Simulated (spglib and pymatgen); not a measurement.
BaDy2NiO5 structure problem

```
BaDy2NiO5
1.0
   -1.89921     2.90561     5.71791
    1.89921    -2.90561     5.71791
    1.89921     2.90561    -5.71791
Ba Dy Ni O
1 2 1 5
Direct
  0.00000   0.00000   0.00000
  0.70327   0.20327   0.50000
  0.29673   0.79673   0.50000
  0.50000   0.50000   0.00000
  0.50000   0.00000   0.50000
  0.59014   0.35007   0.24007
  0.40986   0.64993   0.75993
  0.11000   0.35007   0.75993
  0.89000   0.64993   0.24007
```

Q: Give the reciprocal lattice vectors (with 2π) and the volume of the Brillouin zone.

A: rows in 1/Å:
```
0.0000  1.0812  0.5494
1.6542  0.0000  0.5494
1.6542  1.0812  0.0000
```

Zone volume 1.965 Å⁻³.

Q: How many irreducible k-points remain of a Γ-centred 10×10×10 mesh, with time reversal?

A: 171 of 1000.

The structure is the DFT-relaxed one (GGA, GGA+U or r2SCAN) of Materials Project entry mp-19416. Analysis: spglib and pymatgen, 0.01 Å.
